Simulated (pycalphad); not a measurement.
Source of the numbers: pycalphad with the COST 507 light-alloy database (1999); pressure 1 atm. The data set is of 1999 and partly superseded. Amounts are mole fractions of atoms. Kinetics are ignored, which matters at the lower temperatures.

Question: Give the equilibrium state of W-30.01Al (wt.%) at 377 °C.

Answer: AL4W, fraction 0.928, with 37.0 Al wt.%; bcc, fraction 0.072, with 0.59 Al wt.%.

Question: Give the equilibrium state of W-30.01Al (wt.%) at 1427 °C.

Answer: AL7W3, fraction 0.599, with 25.5 Al wt.%; liquid, fraction 0.401, with 38.9 Al wt.%.

Database names, with the compositions (at.%) that they take in these runs: AL7W3: Al 70 W 30; AL4W: Al 80 W 20.
